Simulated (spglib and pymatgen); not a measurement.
**TbCoGe in Pnma**

Space group Pnma (No. 62); a = 7.0182 Å, b = 4.3076 Å, c = 7.0526 Å, α = 90.00°, β = 90.00°, γ = 90.00°

```
atom  site  symmetry       x       y       z
----  ----  --------  ------  ------  ------
Tb      4c       .m.  0.0212  0.7500  0.2998
Co      4c       .m.  0.1569  0.2500  0.0694
Ge      4c       .m.  0.2999  0.2500  0.3971
```

Q: Generate every atomic position in the conventional cell.

A: 12 atoms, in fractional coordinates:

```
atom       x       y       z
----  ------  ------  ------
Tb    0.0212  0.7500  0.2998
Tb    0.4788  0.2500  0.7998
Tb    0.5212  0.7500  0.2002
Tb    0.9788  0.2500  0.7002
Co    0.1569  0.2500  0.0694
Co    0.3431  0.7500  0.5694
Co    0.6569  0.2500  0.4306
Co    0.8431  0.7500  0.9306
Ge    0.2001  0.7500  0.8971
Ge    0.2999  0.2500  0.3971
Ge    0.7001  0.7500  0.6029
Ge    0.7999  0.2500  0.1029
```

Structure: Materials Project mp-21144, relaxed with DFT. (spglib and pymatgen; tolerance 0.01 Å.)
